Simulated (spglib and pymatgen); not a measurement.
This cell was written in a non-standard basis with a shifted origin.

```cif
data_I15La10Os2
_chemical_formula_sum 'I15 La10 Os2'
_space_group_name_H-M_alt 'P 1'
_space_group_IT_number 1
_cell_length_a 16.59550
_cell_length_b 11.21275
_cell_length_c 23.27062
_cell_angle_alpha 128.335
_cell_angle_beta 93.996
_cell_angle_gamma 133.956
loop_
_space_group_symop_operation_xyz
  'x, y, z'
loop_
_atom_site_label
_atom_site_type_symbol
_atom_site_fract_x
_atom_site_fract_y
_atom_site_fract_z
_atom_site_occupancy
I1 I 0.26885 0.89038 0.19401 1
I2 I 0.72535 0.42518 0.49611 1
I3 I 0.21925 0.97888 0.79551 1
I4 I 0.61875 0.54668 0.67411 1
I5 I 0.86295 0.30198 0.31351 1
I6 I 0.08885 0.07098 0.97161 1
I7 I 0.93415 0.28688 0.74521 1
I8 I 0.56795 0.60638 0.25901 1
I9 I 0.31945 0.83678 0.61561 1
I10 I 0.96955 0.18048 0.13551 1
I11 I 0.02035 0.12078 0.55061 1
I12 I 0.65415 0.44028 0.06441 1
I13 I 0.36905 0.74828 0.01411 1
I14 I 0.49945 0.65618 0.83801 1
I15 I 0.79415 0.36358 0.90481 1
La1 La 0.41085 0.20808 0.42821 1
La2 La 0.17745 0.51908 0.38141 1
La3 La 0.01635 0.77838 0.18041 1
La4 La 0.87265 0.65208 0.70681 1
La5 La 0.71565 0.07508 0.10281 1
La6 La 0.57195 0.94878 0.62921 1
La7 La 0.30735 0.46138 0.24001 1
La8 La 0.71155 0.91598 0.49211 1
La9 La 0.28095 0.26578 0.56961 1
La10 La 0.87675 0.81118 0.31751 1
Os1 Os 0.13845 0.99688 0.37111 1
Os2 Os 0.44985 0.73028 0.43851 1
```

Question: Determine the space group and list the independent atoms.

Answer: Triclinic, point group -1, Pearson symbol aP27; the primitive cell holds 27 atoms. Sites, in one of the equivalent choices of origin:

Space group P-1 (No. 2); a = 10.099 Å, b = 11.213 Å, c = 11.951 Å, α = 91.47°, β = 114.15°, γ = 110.44°

| atom | site | symmetry | x | y | z |
|---|---|---|---|---|---|
| La | 2i | 1 | 0.2244 | 0.5830 | 0.0534 |
| La | 2i | 1 | 0.3020 | 0.9080 | 0.2765 |
| La | 2i | 1 | 0.0873 | 0.5477 | 0.3301 |
| La | 2i | 1 | 0.1648 | 0.2506 | 0.8220 |
| La | 2i | 1 | 0.0234 | 0.2044 | 0.0933 |
| Os | 2i | 1 | 0.0337 | 0.6773 | 0.1220 |
| I | 2i | 1 | 0.3404 | 0.4429 | 0.2996 |
| I | 2i | 1 | 0.7892 | 0.2629 | 0.1855 |
| I | 2i | 1 | 0.1458 | 0.3852 | 0.5804 |
| I | 2i | 1 | 0.6093 | 0.2005 | 0.4656 |
| I | 2i | 1 | 0.2693 | 0.0892 | 0.0553 |
| I | 2i | 1 | 0.4332 | 0.1541 | 0.7721 |
| I | 2i | 1 | 0.0913 | 0.0391 | 0.3399 |
| I | 1e | -1 | 0.5000 | 0.5000 | 0.0000 |

The structure is the DFT-relaxed one (GGA, GGA+U or r2SCAN) of Materials Project entry mp-541553. (spglib and pymatgen; tolerance 0.01 Å.)
